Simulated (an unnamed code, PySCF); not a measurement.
Process, species as SMILES: CC(C)C=O + H+ → CC(C)C=[OH+]
Geometries: B3LYP-D3(BJ)/def2-TZVP minima from the unnamed code, one conformer each, not searched for the lowest. Frequencies are from the unnamed code or PySCF.
Geometry of the first species:
```
C
H 1 1.0995
C 1 1.5109 2 104.88
O 3 1.2031 1 125.47 2 120.13
H 3 1.1127 4 120.29 1 -179.51
C 1 1.5223 2 109.68 3 121.10
H 6 1.0896 1 111.26 2 -60.31
H 6 1.0910 7 108.64 1 -121.80
H 6 1.0910 7 107.43 8 -116.98
C 1 1.5357 2 107.29 3 -115.92
H 10 1.0904 1 110.34 2 -59.88
H 10 1.0919 11 107.93 1 -122.28
H 10 1.0920 11 108.02 12 -116.69
```
Charge 0, spin multiplicity 1.

Property: proton affinity (enthalpy at 298 K, with B3LYP-D3(BJ) rigid-rotor harmonic-oscillator terms), positive where the reaction releases energy, in kcal/mol. Correlated levels leave the core frozen unless marked. Spin-orbit coupling is left out. Non-relativistic. CBS marks a two-point X^-3 extrapolation of the correlation energy; Hartree-Fock from the larger set. The bracket is a focal-point correction in the basis named.

```csv
level,program,proton affinity (kcal/mol)
HF/cc-pVQZ,unnamed code,196.0
BLYP-D4/def2-TZVPD,unnamed code + dftd4,189.1
wB97X-V/def2-TZVPD,unnamed code,191.0
B2GP-PLYP-D3(BJ)/def2-TZVPD,unnamed code + dftd3,188.8
```

### Question
Estimate the value at RI-MP2/CBS(cc-pVTZ,cc-pVQZ)+[CCSD(T)-MP2]/cc-pVTZ as computed with the unnamed code.

### Answer
189.3 kcal/mol, so B2GP-PLYP-D3(BJ)/def2-TZVPD differs from it by -0.5 kcal/mol.
